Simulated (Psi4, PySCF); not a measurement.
Input for PySCF:
```python
from pyscf import gto, scf, dft

mol = gto.M(
    atom='''
C    -0.00027799   -0.32272570    0.73955047
N     0.02222337    0.88028730   -0.00224686
C    -0.01610192   -0.32609726   -0.73789441
H    -0.90694510   -0.54143366    1.29428837
H    -0.93443179   -0.54729018   -1.27208211
H     0.90578975   -0.58724649    1.27497792
H     0.87830306   -0.59310302   -1.29139256
''',
    basis='def2-svp',
    spin=1,
    verbose=3,
)

mf = dft.UKS(mol)
mf.xc = 'camb3lyp'
mf.grids.atom_grid = (99, 590)
mf.grids.prune = None
mf.kernel()
```

Task: Give the equivalent Psi4 input.

Result: Several could match; the one computed here: 
```
memory 2 GB

molecule mol {
0 2
  C    -0.000278   -0.322726    0.739550
  N     0.022223    0.880287   -0.002247
  C    -0.016102   -0.326097   -0.737894
  H    -0.906945   -0.541434    1.294288
  H    -0.934432   -0.547290   -1.272082
  H     0.905790   -0.587246    1.274978
  H     0.878303   -0.593103   -1.291393
}

set basis def2-svp
set reference uks
set scf_type pk
set puream true
set d_convergence 1e-8
set dft_radial_points 99
set dft_spherical_points 590

energy('cam-b3lyp')
print_variables()
```

Both were run: PySCF gave -133.091028 Eh and Psi4 -133.091028 Eh, 0.000 mEh apart.
